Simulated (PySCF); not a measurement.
Gas-phase reaction: CH₂Cl₂ + HCl = CH₃ + 3 Cl

Energies from PySCF, thermal terms from the rigid-rotor harmonic-oscillator model, ideal gas at 1 bar. 'Table' is the NASA 1993 thermochemical table (part measured, part estimated). † marks an energy on the PBE0/def2-TZVP geometry and frequencies. Open shells (unrestricted): CH₃ (multiplicity 2), Cl (multiplicity 2); the rest are closed-shell singlets. Spin-orbit splitting is ignored; it lowers the true energy and changes the entropy of Cl.

ωB97M-V/def2-TZVP† gives ΔH°(298 K) = 711.2 kJ.

Q: What does M06-2X/def2-TZVP† give, and where does the table lie?

A: M06-2X/def2-TZVP†: 703.9 kJ. Table: 698.5 kJ.
